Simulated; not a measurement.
Unnamed-code run on the (001) slab of KF (parent structure as set up here; 4 atoms in the cell): self-consistent single point.

Method of the run: RPBE-D3BJ, default PAW files made with PBE (plane waves; the unnamed code).

```
KF
1.0
    4.36949     0.00000     0.00000
   -2.18474     3.78409     0.00000
    0.00000     0.00000    18.56750
K F
2 2
Direct
  0.99511   0.99695   0.62236
  0.00098   0.99850   0.46026
  0.34120   0.66785   0.37645
  0.66271   0.33670   0.54092
```

Reference input (self-consistent single point, DFT, PBE, plane waves, default PAW files): basis.ecutwfc = 30.9 Ry; kpoints.mp_grid.grid = 9 9 1; hamiltonian.xc = pbe; hamiltonian.pseudopotentials = {kind: paw} (the program's default PAW files); scf.occupations.method = gaussian; scf.occupations.width = 0.02 Ry. This run's input differs from it in these lines:

Input for the unnamed code:
```diff
@@ -17,3 +17,4 @@
 hamiltonian:
-  xc: pbe
+  xc: rpbe
+  dispersion: d3bj
   pseudopotentials:
```

The program printed (abridged):

```
SCF iter   1: F=—  HF=-4709.404673 eV  |F-HF|=—  |Δ(HF+E_count)|=         —  Δρ=1.18e-2  dr2=2.55e0  ethr=1.77e-3  ⟨swp⟩=8.7  Hψ=4939  notcnv=0
all-band conjugate gradients solve this SCF's bands
preconditioner: auto → Resta (q_TF=auto, 1.872 Å⁻¹)
SCF iter   2: F=—  HF=-4711.823736 eV  |F-HF|=—  |Δ(HF+E_count)|=    2.42e0  Δρ=9.84e-2  dr2=1.06e2  ethr=1.77e-3  ⟨swp⟩=2.9  Hψ=1898  notcnv=0  recentre
   [... lines left out ...]
SCF iter  12: F=—  HF=-4708.890850 eV  |F-HF|=—  |Δ(HF+E_count)|=   2.32e-6  Δρ=5.33e-5  dr2=3.34e-5  ethr=1.69e-7  ⟨swp⟩=2.0  Hψ=1072  notcnv=0
SCF iter  13: F=—  HF=-4708.890849 eV  |F-HF|=—  |Δ(HF+E_count)|=   4.43e-7  Δρ=1.98e-5  dr2=4.26e-6  ethr=1.04e-7  ⟨swp⟩=1.2  Hψ=827  notcnv=0
SCF iter  14: F=—  HF=-4708.890849 eV  |F-HF|=—  |Δ(HF+E_count)|=   7.59e-8  Δρ=3.67e-6  dr2=1.43e-7  ethr=1.33e-8  ⟨swp⟩=1.3  Hψ=832  notcnv=0
SCF iter  15: F=-4708.890849 eV  HF=-4708.890849 eV  |F-HF|=1.48e-10  |Δ(HF+E_count)|=   1.27e-9  Δρ=8.15e-7  dr2=4.08e-9  ethr=3.13e-10  ⟨swp⟩=6.1  Hψ=3654  notcnv=0
SCF 1 converged in 15 iterations: F = -4708.890849 eV  dr2 = 4.08e-9
Free energy (F): -4708.890849 eV
Internal energy: -4708.763007 eV  (E = F + TS)
E sigma→0 (E₀):  -4708.826928 eV
Entropy (-TS):   -0.127842 eV (-31.960 meV/atom)
Fermi energy:    -2.529987 eV
--- Forces (eV/Å), atoms counted from 1 ---
  atom   1  K     -0.00529462    -0.00036707    -0.68745344
  atom   2  K     -0.00058708     0.00529069    -1.64285455
  atom   3  F     -0.00581401     0.00046917     1.14878286
  atom   4  F      0.01169573    -0.00539227     1.18156647
--- Stress (GPa, compression-positive) ---
       -2.205161      -0.014287       0.005548
       -0.014287      -2.218926      -0.005172
        0.005548      -0.005172      -1.254001
  P = ⅓ Tr σ = -1.8927 GPa (-18.927 kbar)
  The stress holds the Pulay correction. Without it, at fixed plane waves, as pw.x and ABINIT print it: P = -1.9610 GPa
```

The run converged in 15 iterations. Against the reference run the largest force goes from 1.924 to 1.643 eV/Å.

The starting cell was generated: these elements placed on a structure prototype, without a prior relaxation; it need not be a known phase or ordering of this composition. The slab is cut from that crystal, and its faces are unrelaxed. Its atoms were displaced at random. Spin polarisation is off, though cut faces can carry moments; the slab shows no gap. The two faces of this cut differ, and no dipole correction was used. Forces in this geometry exceed 1 eV/Å.
